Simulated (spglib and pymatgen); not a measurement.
Space group P6₃/mmc (No. 194); a = b = 7.648 Å, c = 6.510 Å, α = β = 90.00°, γ = 120.00°

| atom | site | symmetry | x | y | z |
|---|---|---|---|---|---|
| Cs | 2d | -6m2 | 0.6667 | 0.3333 | 0.2500 |
| Mg | 2a | -3m. | 0.0000 | 0.0000 | 0.0000 |
| Br | 6h | mm2 | 0.1602 | 0.3203 | 0.2500 |

Problem. Treat the ions as point charges Cs +1, Mg +2, Br -1: what are the Madelung potentials and the lattice sum per formula unit?

Solution. Ewald energy -31.34 eV per CsMgBr3 (-3024 kJ/mol). Potentials: Cs (2d) -7.46 V, Mg (2a) -14.25 V, Br (6h) 8.91 V (zero of potential: the cell average). This is the point-charge term alone, without repulsion, polarisation or covalency.

Structure: Materials Project mp-29750, relaxed with DFT. (spglib and pymatgen; tolerance 0.01 Å.)
